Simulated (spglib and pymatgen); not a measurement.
Space group R-3, hexagonal axes (No. 148); a = b = 7.9924 Å, c = 9.9792 Å, α = β = 90.00°, γ = 120.00°

```tsv
atom	site	symmetry	x	y	z
Ir	9e	-1	0.0000	0.5000	0.0000
S	18f	1	0.2641	0.2425	0.1320
S	6c	3.	0.0000	0.0000	0.3723
```

### Question
List the strongest reflections for Cu Kα radiation (λ = 1.54184 Å).

### Answer
Simulated powder pattern, Cu Kα, λ = 1.54184 Å (kinematic, ideal powder, no thermal factors, no anomalous dispersion; the 30 strongest lines at most, above 1 %, up to 2θ = 90°):

```
2θ (°)  d (Å)  I/Imax (%)                     hkl
------  -----  ----------  ----------------------
15.58   5.687          49              (1 0 -1 1)
21.96   4.048          28              (0 1 -1 2)
22.25   3.996          23              (1 1 -2 0)
26.80   3.326          28                  (0003)
27.27   3.270          77              (0 2 -2 1)
31.46   2.844         100              (2 0 -2 2)
35.47   2.531          30  (3 -1 -2 1)+(2 1 -3 1)
38.35   2.347          16              (1 0 -1 4)
38.87   2.317          17  (3 -2 -1 2)+(1 2 -3 2)
44.78   2.024          35              (0 2 -2 4)
45.39   1.998          34              (2 2 -4 0)
47.99   1.896         6.5   (0 3 -3 3)+(3 0 -3 3)
50.55   1.805         5.8  (2 1 -3 4)+(3 -1 -2 4)
50.97   1.792         6.2  (3 1 -4 2)+(4 -1 -3 2)
52.96   1.729          24              (2 0 -2 5)
53.50   1.713          53  (4 -2 -2 3)+(2 2 -4 3)
53.77   1.705          25              (4 0 -4 1)
55.23   1.663         7.4                  (0006)
56.27   1.635          17              (0 4 -4 2)
58.89   1.568         8.9  (3 2 -5 1)+(5 -2 -3 1)
60.89   1.521         8.4  (1 3 -4 4)+(4 -3 -1 4)
71.58   1.318         6.3              (0 2 -2 7)
72.26   1.307         7.1              (0 4 -4 5)
72.94   1.297          15  (2 4 -6 1)+(6 -4 -2 1)
74.18   1.278          15  (2 2 -4 6)+(4 -2 -2 6)
75.07   1.265          12  (4 2 -6 2)+(6 -2 -4 2)
82.13   1.174         6.5              (2 0 -2 8)
83.44   1.158          11  (2 4 -6 4)+(6 -4 -2 4)
88.96   1.100         7.2              (4 0 -4 7)
89.60   1.094          15  (6 -2 -4 5)+(4 2 -6 5)
```

The structure is the DFT-relaxed one (GGA, GGA+U or r2SCAN) of Materials Project entry mp-1101826. (spglib and pymatgen; tolerance 0.01 Å.)
